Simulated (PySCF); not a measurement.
Gas-phase reaction: InH + 2 InCl3 + 2 H → 3 InHCl2

Method: PySCF energies plus ideal-gas RRHO corrections (1 bar). † marks an energy on the PBE0/def2-TZVP geometry and frequencies. MP2 freezes the core. Open shells (unrestricted): H (multiplicity 2); the rest are closed-shell singlets. In: scalar-relativistic def2 core potential, no spin-orbit coupling. InH, InHCl2: computed as isolated molecules; such fragments, hydroxides, amides, oligomers or adducts are transient or little studied in the gas. MP2 isn't extrapolated to the basis-set limit.

MP2/def2-SVP† gives ΔH°(298 K) = -447 kJ.

Question: What do M06-2X/def2-TZVP†, r2SCAN/def2-TZVP†, ωB97M-V/def2-TZVP† give?

Answer: M06-2X/def2-TZVP†: -487 kJ; r2SCAN/def2-TZVP†: -501 kJ; ωB97M-V/def2-TZVP†: -502 kJ. For scale, ΔH°(298 K) is -447 kJ at this level, -502 kJ at ωB97M-V/def2-TZVP†, and runs from -552 to -386 kJ over the 18 levels computed.
